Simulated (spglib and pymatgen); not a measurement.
# Bi3SbPt2: one structure

```
CELL_PARAMETERS angstrom
      6.76498     0.00000     0.00000
      0.00000     6.76659     0.00000
     -0.12936     0.00000     6.76705
ATOMIC_POSITIONS crystal
  Sb 0.37707 0.87235 0.87337
  Sb 0.62293 0.37235 0.12663
  Bi 0.87909 0.12849 0.62972
  Bi 0.12091 0.62849 0.37028
  Bi 0.12597 0.12519 0.12528
  Bi 0.87403 0.62519 0.87472
  Bi 0.61971 0.87141 0.37080
  Bi 0.38029 0.37141 0.62920
  Pt 0.74722 0.49607 0.48986
  Pt 0.25278 0.99607 0.51014
  Pt 0.26278 0.50651 0.00048
  Pt 0.73722 0.00651 0.99952
```

Problem. Convert this structure to an XYZ file.

Solution. 
```xyz
12
Lattice="6.7650 0.0000 0.0000 0.0000 6.7666 0.0000 -0.1294 0.0000 6.7671" Properties=species:S:1:pos:R:3 pbc="T T T"
Sb     2.4379     5.9028     5.9101
Sb     4.1977     2.5195     0.8569
Bi     5.8656     0.8694     4.2613
Bi     0.7701     4.2527     2.5057
Bi     0.8360     0.8471     0.8478
Bi     5.7996     4.2304     5.9193
Bi     4.1444     5.8965     2.5092
Bi     2.4913     2.5132     4.2578
Pt     4.9916     3.3567     3.3149
Pt     1.6441     6.7400     3.4521
Pt     1.7776     3.4273     0.0032
Pt     4.8580     0.0441     6.7638
```

Structure: Materials Project mp-1227418, relaxed with DFT. Analysis: spglib and pymatgen, 0.01 Å.
